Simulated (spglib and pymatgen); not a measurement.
```cif
data_Dy20Sb8Si8
_chemical_formula_sum 'Dy20 Si8 Sb8'
_space_group_name_H-M_alt 'Cmce'
_space_group_IT_number 64
_space_group_name_Hall '-C 2ac 2'
_cell_length_a 15.07934
_cell_length_b 7.83855
_cell_length_c 7.86313
_cell_angle_alpha 90.000
_cell_angle_beta 90.000
_cell_angle_gamma 90.000
loop_
_atom_site_label
_atom_site_type_symbol
_atom_site_symmetry_multiplicity
_atom_site_Wyckoff_symbol
_atom_site_fract_x
_atom_site_fract_y
_atom_site_fract_z
_atom_site_occupancy
Dy1 Dy 16 g 0.12576 0.33405 0.16592 1
Dy2 Dy 4 a 0.00000 0.00000 0.00000 1
Si1 Si 8 f 0.00000 0.13185 0.36950 1
Sb1 Sb 8 d 0.20519 0.00000 0.00000 1
```

Question: Do the factor-group analysis of the Γ-point phonons.

Answer: Point group mmm, 18 atoms in the primitive cell, 54 modes. Γ = 6Ag + 6B1g + 6B2g + 6B3g + 6Au + 9B1u + 9B2u + 6B3u. Acoustic: B1u + B2u + B3u. IR active: 8B1u + 8B2u + 5B3u. Raman active: 6Ag + 6B1g + 6B2g + 6B3g. Silent: 6Au. (Labels as in phonopy's character tables, standard setting.)

Coordinates from mp-1212829 of the Materials Project (computed, not measured). By spglib and pymatgen, symprec 0.01 Å.
